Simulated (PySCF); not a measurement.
Be3, SMILES [Be]1[Be][Be]1.

The structure is a stationary point at B3LYP-D3(BJ)/def2-TZVPD.

The numbers are results of PySCF with PBE0/def2-TZVPD, not measurements.

The molecule is in vacuum.

Computed frontier levels, gap, dipole moment and polarisability:
* **highest occupied level**: -5.58 eV
* **lowest empty level**: -2.98 eV
* **orbital gap**: 2.60 eV
* **dipole moment**: 0.00 D
* **quadrupole, principal values (traceless, Buckingham form, about the centre of nuclear charge)**: -1.48, -1.48, 2.95 D·Å
* **mean static polarisability**: 127.3 bohr³ (18.86 Å³)
* **polarisability, principal values**: 72.2, 154.8, 154.8 bohr³
